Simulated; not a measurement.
The structure below was handed to an optimiser as a first guess. [ZrCl2(CH3)]+, start shape: T-shaped, trans Cl/Cl.

```xyz
7

Zr    -1.6382     0.0000     0.0000
Cl    -1.6382     0.0000     2.8626
Cl    -1.6382     0.0000    -2.8626
C      0.9557     0.0000     0.0000
H      1.3196     0.0000     1.0275
H      1.3196    -0.8898    -0.5137
H      1.3196     0.8898    -0.5137
```
Charge +1, spin multiplicity 1.

Q: What does the optimisation end at, by B3LYP (VWN5)-D3(BJ)/def2-TZVP with def2 ECPs, restricted?

A: After 11 energy evaluations the energy has fallen by 100.4 kcal/mol and the intended bonds are there, in a shape that is trigonal planar. The end point (Cs): saddle of order 2, 109i, 44i cm⁻¹. The lowest imaginary mode moves mainly H5, C4, H6, H7. The symmetry of the start probably held the run here.
Followed downhill from there, the structure relaxes by a further 7.01 kcal/mol and now the bonds are those of the previous point, in a shape that is pyramidal, angles summing to 315° (now against before: sorted bond angles differing by up to 19°; Cl–Zr–C–H torsions 57/64/177° against 0/58/122/180°). The end point (Cs): minimum.

Final geometry:
```xyz
7

Zr    -1.0646     0.6494     0.1158
Cl    -1.9660    -0.6699     1.7339
Cl    -1.8990     0.0262    -1.9059
C      0.9612    -0.0291     0.0234
H      1.4385     0.1882     0.9895
H      1.0591    -1.0998    -0.1773
H      1.4705     0.5228    -0.7793
```

Bonds are judged by distance (1.2 times the sum of covalent radii, 1.32 for bridging hydrogen, 1.5 where pieces are held stiffly; atoms across a flat four-ring of two O, N, S or halogen bridges, and doubly bridged s-block atoms, are not joined).
